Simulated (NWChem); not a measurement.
Species: C₂H₄FNOSi; SMILES N1[Si@H](CF)OC=1

```xyz
10

F     -0.3549    -2.5452     0.0021
C      0.3311    -1.4784     0.5422
Si    -0.0062     0.0713    -0.4770
N     -1.1806     1.2666     0.1094
C     -0.1316     1.9684     0.3405
O      1.0572     1.3761     0.0157
H      0.0259    -1.3325     1.5928
H      1.4151    -1.6975     0.5388
H      0.0240    -0.2255    -1.9303
H     -0.0761     2.9820     0.7696
```
Atoms are numbered in this order, from 1.

All runs: NWChem. Structure relaxed at the PBE0/def2-SVP level. Level: B3LYP/def2-SVP with SMD (1 M gas to 1 M solution), gas-phase geometry. Reactions with the solvent are ignored.

Task: Order these by “solvation free energy (kcal/mol)”, lowest first: toluene; cyclohexane; water; 2-propanol.

Result: 2-propanol (-5.9), water (-5.2), toluene (-3.5), cyclohexane (-2.7)
